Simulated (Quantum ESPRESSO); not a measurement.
Cs2KSbF6, space group Fm-3m (No. 225):

```
CELL_PARAMETERS angstrom
      0.00000     4.82146     4.82146
      4.82146     0.00000     4.82146
      4.82146     4.82146     0.00000
ATOMIC_POSITIONS crystal
  K  0.50000 0.50000 0.50000
  Cs 0.75000 0.75000 0.75000
  Cs 0.25000 0.25000 0.25000
  Sb 0.00000 0.00000 0.00000
  F  0.77033 0.22967 0.22967
  F  0.22967 0.77033 0.77033
  F  0.22967 0.77033 0.22967
  F  0.77033 0.22967 0.77033
  F  0.22967 0.22967 0.77033
  F  0.77033 0.77033 0.22967
```
The geometry is a computed Materials Project entry, not a measured one. It is Cs2KSbF6 in Fm-3m; whether this form has been observed was not checked. Stability against distortions was not tested.

| site | Wyckoff letter | site symmetry |
|---|---|---|
| K | b | m-3m |
| Cs | c | -43m |
| Sb | a | m-3m |
| F | e | 4mm |

Cores are frozen. Against all-electron runs on small test molecules, this scheme's |Vzz| missed by −6 to +4 % (−29 % in KF) on F.

Where does symmetry force the field gradient to vanish or to be axial, and what does the PAW reconstruction of the field gradient on a scalar-relativistic PBE ground state (a modified build of Quantum ESPRESSO, JTH datasets) give?


| site | by symmetry | Vzz (a.u.) | η_Q |
|---|---|---|---|
| K | vanishes (cubic site) | 0 | – |
| Cs | vanishes (cubic site) | 0 | – |
| Sb | vanishes (cubic site) | 0 | – |
| F | axial, η = 0 (an axis of order 3 or more) | 0.505 | 0.00 |
